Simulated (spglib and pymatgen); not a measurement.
Space group P4/mbm (No. 127); a = b = 7.098 Å, c = 4.160 Å, α = β = γ = 90.00°

| atom | site | symmetry | x | y | z |
|---|---|---|---|---|---|
| Er | 4h | m.2m | 0.1781 | 0.3219 | 0.5000 |
| Mg | 2a | 4/m.. | 0.0000 | 0.0000 | 0.0000 |
| Si | 4g | m.2m | 0.3817 | 0.1183 | 0.0000 |

In the conventional cell, repeated periodically, the Mg atom at (0.0000, 0.0000, 0.0000) of the first cell is removed; no atom relaxes.

Which space group has the crystal after this change?

Tetragonal, point group 4/m (order 8, from 16), Pearson symbol tP9. Sites in one of the equivalent settings:

Space group P4/m (No. 83); a = 7.0976 Å, b = 7.0976 Å, c = 4.1602 Å, α = 90.00°, β = 90.00°, γ = 90.00°

| atom | site | symmetry | x | y | z |
|---|---|---|---|---|---|
| Er | 4k | m.. | 0.1781 | 0.3219 | 0.5000 |
| Mg | 1c | 4/m.. | 0.5000 | 0.5000 | 0.0000 |
| Si | 4j | m.. | 0.3817 | 0.1183 | 0.0000 |

The structure is the DFT-relaxed one (GGA, GGA+U or r2SCAN) of Materials Project entry mp-1206813. By spglib and pymatgen, symprec 0.01 Å.
